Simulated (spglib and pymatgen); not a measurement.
Film: LuNiC2, Amm2 (No. 38), a = 3.4477 Å, b = 4.4567 Å, c = 5.9140 Å, α = β = γ = 90.00°.

Substrate: Cu, Fm-3m (No. 225), a = b = c = 3.5774 Å, α = β = γ = 90.00°; face (110).

Q: Find a small coincidence cell for low-index faces of LuNiC2 on Cu (110), and its misfit.

A: This is not unique; one that fits is lattice matching after Zur and McGill, cells up to 250 Å², about 3 % in length and 1 % in angle, strain as put on the film; geometry alone, chemistry at the interface ignored.

| film face | film meshes | substrate meshes | area (Å²) | side 1 (Å) | side 2 (Å) | angle (°) | strain 1 (%) | strain 2 (%) |
|---|---|---|---|---|---|---|---|---|
| (100) | 10 | 15 | 135.7 | 11.03 | 12.65 | 76.7 | +3.1 | +0.1 |
| (010) | 9 | 20 | 181.0 | 10.12 | 17.89 | 90.0 | -2.2 | +0.8 |
| (001) | 7 | 12 | 108.6 | 4.38 | 24.79 | 90.0 | -1.7 | +2.7 |
| (110) | 4 | 15 | 135.7 | 8.39 | 16.20 | 87.3 | +2.7 | -0.9 |

Cu: The structure is the DFT-relaxed one (GGA, GGA+U or r2SCAN) of Materials Project entry mp-30.

Coordinates from mp-1001603 of the Materials Project (computed, not measured). Analysis: spglib and pymatgen, 0.01 Å.
